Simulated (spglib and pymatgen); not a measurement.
# Ho₄MgRu structure problem

Ho4MgRu: cubic, a = 13.6011 Å, b = 13.6011 Å, c = 13.6011 Å, α = 90.00°, β = 90.00°, γ = 90.00°.

Question: Compute d for (101) and (212) and their interplanar angle.

Answer: d(101) = 9.617 Å, d(212) = 4.534 Å, angle between normals 19.5°; both lie in the zone [-1 0 1].

Question: Give the spacings of the planes (3 1 -1) and (3 0 -2) and the angle between them.

Answer: d(3 1 -1) = 4.101 Å, d(3 0 -2) = 3.772 Å, angle between normals 23.1°; both lie in the zone [-2 3 -3].

Question: Give the spacings of the planes (1 -2 3) and (032) and the angle between them.

Answer: d(1 -2 3) = 3.635 Å, d(032) = 3.772 Å, angle between normals 90.0°; both lie in the zone [-13 -2 3].

Coordinates from mp-1212321 of the Materials Project (computed, not measured). (spglib and pymatgen; tolerance 0.01 Å.)
